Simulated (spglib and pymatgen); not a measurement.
## Li7Si2 in Pbam

Space group Pbam (No. 55); a = 8.0054 Å, b = 14.8465 Å, c = 4.4609 Å, α = β = γ = 90.00°

```tsv
atom	site	symmetry	x	y	z
Li	2a	..2/m	0.0000	0.0000	0.0000
Li	2d	..2/m	0.0000	0.5000	0.5000
Li	4h	..m	0.1201	0.3561	0.5000
Li	4h	..m	0.2339	0.1017	0.5000
Li	4h	..m	0.4142	0.2575	0.5000
Li	4g	..m	0.1747	0.4866	0.0000
Li	4g	..m	0.1150	0.1890	0.0000
Li	4g	..m	0.2969	0.3347	0.0000
Si	4h	..m	0.3995	0.4357	0.5000
Si	4g	..m	0.4410	0.1535	0.0000
```

Q: How many optical modes are there at Γ, of which symmetry, and which show in IR and Raman spectra?

A: Point group mmm, 36 atoms in the primitive cell, 108 modes. Γ = 16Ag + 16B1g + 8B2g + 8B3g + 10Au + 10B1u + 20B2u + 20B3u. Acoustic: B1u + B2u + B3u. IR active: 9B1u + 19B2u + 19B3u. Raman active: 16Ag + 16B1g + 8B2g + 8B3g. Silent: 10Au. (Labels as in phonopy's character tables, standard setting.)

Q: State what symmetry allows for the dielectric, piezoelectric and elastic tensors.

A: Point group: mmm
Centre of inversion: yes
Chiral (Sohncke) group: no
Spontaneous polarisation: forbidden
Dielectric tensor: 3 independent; non-zero ε11, ε22, ε33
Piezoelectric tensor: all zero
Elastic tensor: 9 independent; non-zero C11, C12, C13, C22, C23, C33, C44, C55, C66

(Cartesian frame: a along x, b in the xy plane; Voigt indices.)

Structure: Materials Project mp-27930, relaxed with DFT. Worked out with spglib and pymatgen to 0.01 Å.
